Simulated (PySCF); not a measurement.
Gas-phase reaction: Sb₂ + 6 HI → 2 SbI₃ + 3 H₂

Computed with PySCF (xtb for GFN2) and rigid-rotor harmonic-oscillator thermochemistry at 1 bar. † marks an energy on the PBE0/def2-TZVP geometry and frequencies; other levels use their own. All species are closed-shell singlets. B3LYP is the form with VWN-RPA correlation. I, Sb: scalar-relativistic def2 core potential, no spin-orbit coupling. The harmonic model lacks anharmonicity and excited electronic states, which grow with temperature; levels with a mode under 35 cm⁻¹ are left out. Soft modes under 120 cm⁻¹ make the harmonic entropy rough for SbI₃.

```csv
level,"ΔE electronic, kJ","ΔH°(298 K), kJ","ΔS°(298 K), J/K","ΔG°(1200 K), kJ"
B3LYP/def2-TZVP†,-433,-425,-303,-89
GFN2-xTB,-536,-540,-302,-206
PBE/def2-TZVP†,-480,-472,-303,-135
PBE0/def2-QZVP†,-474,-466,-303,-129
PBE0/def2-TZVP,-473,-465,-303,-129
ωB97X-V/def2-TZVP†,-482,-473,-303,-137
```
ΔH° is lowest at GFN2-xTB and highest at B3LYP/def2-TZVP†. No reference value is set beside these.
